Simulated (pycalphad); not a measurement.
**Effect of W content in Al-W**

All values are pycalphad results on the COST 507 light-alloy database (1999) (1 atm), not direct measurements. The data set is of 1999 and partly superseded. Amounts are mole fractions of atoms.

```
alloy             liquidus (K)  first solid  solidus (K)          phases at 725 K
----------------  ------------  -----------  -----------  -----------------------
Al-27.8W (wt.%)           1532         AL4W          934  AL12W 0.70, FCC_A1 0.30
Al-37.3W (wt.%)           1571         AL4W          969    AL12W 0.96, AL5W 0.04
Al-44.95W (wt.%)           [?]         AL4W          969                      [?]
Al-64.97W (wt.%)          1821         AL2W         1604   AL4W 0.98, BCC_A2 0.02
```

**Question.** Complete the blanks.

**Answer.** 
- Al-44.95W (wt.%), liquidus (K): 1593
- Al-44.95W (wt.%), phases at 725 K: AL12W 0.66, AL5W 0.34

Database names, with the compositions (at.%) that they take in these runs: AL4W: Al 80 W 20; AL5W: Al 83 W 17; AL12W: Al 92 W 8; AL2W: Al 67 W 33. FCC_A1 is fcc; BCC_A2 is bcc.
